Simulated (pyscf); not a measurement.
A first-order saddle from PySCF, ωB97X-D3(BJ)/def2-SVP:

```xyz
11

B     -1.0047    -0.0999     0.2012
Cl    -2.4199    -1.1407     1.7785
N      0.1123    -0.8917    -0.1574
N     -1.9263     0.5161    -0.7163
H      0.7944    -1.1302     0.5520
H     -0.0177    -1.6396    -0.8277
H     -1.8128     0.2779    -1.6956
H     -2.9053     0.4833    -0.4505
O     -0.6761     0.8152     1.4390
H     -1.3457     0.2942     2.0488
H     -1.0595     1.6845     1.2370
```
Charge 0, spin multiplicity 1.

Surface: singlet, charge 0. Lowest wavenumbers (cm⁻¹): 368i, 167, 285, 327, 349.

What reaction is this the transition state of?

H₂N–B(NH₂)–Cl + H₂O <-> H₂N–B(NH₂)–OH + HCl, a four-centre exchange read from left to right: B–Cl, H–O broken and B–O, Cl–H formed. At ωB97M-D3(BJ)/def2-TZVP it lies +15.9 kcal/mol from the left side and +19.3 kcal/mol from the right (each side as separated species at their lowest minima found). On the reactant side the descent ends in a complex (not fully relaxed), 4.5 kcal/mol under the separated species and 21.9 kcal/mol under the saddle at ωB97X-D3(BJ)/def2-TZVP. On the product side the descent ends in a complex, 7.5 kcal/mol under the separated species and 27.0 kcal/mol under the saddle at ωB97X-D3(BJ)/def2-TZVP. The reactants may also form a dative adduct at H₂N–B(NH₂)–Cl; it and routes through it were not searched. This is the saddle that the search found; another between the same sides may lie lower.
